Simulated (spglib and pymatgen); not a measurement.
**K(PRu)2: a form to analyse**

Space group I4/mmm (No. 139); a = b = 4.0231 Å, c = 12.4936 Å, α = β = γ = 90.00°

```tsv
atom	site	symmetry	x	y	z
K	2a	4/mmm	0.0000	0.0000	0.0000
P	4e	4mm	0.0000	0.0000	0.3387
Ru	4d	-4m2	0.0000	0.5000	0.2500
```

**Question.** Compute the powder pattern for Cu Kα1 radiation (λ = 1.54056 Å).

**Answer.** Simulated powder pattern, Cu Kα1, λ = 1.54056 Å (kinematic, ideal powder, no thermal factors, no anomalous dispersion; the 30 strongest lines at most, above 1 %, up to 2θ = 90°):

| 2θ (°) | I/Imax (%) | hkl |
|---|---|---|
| 14.17 | 100 | (002) |
| 28.55 | 22 | (004) |
| 30.88 | 17 | (103) |
| 31.42 | 8.3 | (110) |
| 34.62 | 58 | (112) |
| 42.97 | 26 | (114) |
| 43.42 | 1.8 | (006) |
| 45.03 | 26 | (200) |
| 47.44 | 18 | (202) |
| 54.19 | 14 | (204) |
| 54.57 | 28 | (116) |
| 55.60 | 5.4 | (213) |
| 59.11 | 3.1 | (008) |
| 64.34 | 2.2 | (206) |
| 65.58 | 7.9 | (220) |
| 67.48 | 6.1 | (222) |
| 68.48 | 5.1 | (118) |
| 71.89 | 1.2 | (109) |
| 73.03 | 5.3 | (224) |
| 74.23 | 1.1 | (303) |
| 74.52 | 1.4 | (310) |
| 76.13 | 1.3 | (0 0 10) |
| 76.33 | 10 | (312) |
| 77.28 | 5.5 | (208) |
| 81.65 | 8.0 | (314) |
| 81.97 | 1.1 | (226) |
| 84.66 | 3.3 | (1 1 10) |
| 88.99 | 1.4 | (219) |

Coordinates from mp-1207022 of the Materials Project (computed, not measured). Worked out with spglib and pymatgen to 0.01 Å.
